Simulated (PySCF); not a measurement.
Vertical excitations of a molecule C3H6O2Si from TDA-PBE/def2-SVPD (PySCF), as energy in eV (oscillator strength): 3.18 (0.002), 4.27 (0.001), 4.50 (0.054), 5.49 (0.001), 5.56 (0.003), 5.65 (0.013), 6.28 (0.003), 6.35 (0.005), 6.48 (0.110), 6.62 (0.048). Lowest triplet (TDA): 2.51 eV. Coordinates come from a PBE0-D3(BJ)/def2-SVP optimisation. Other conformers were not sampled.

Pick the molecule that these values belong to.
A) C=C1OC([SiH3])O1
B) C=C[SiH]1OCO1
C) C[C@H]1O[SiH2]C1=O
D) O=C1CO[SiH2]C1

C, C[C@H]1O[SiH2]C1=O
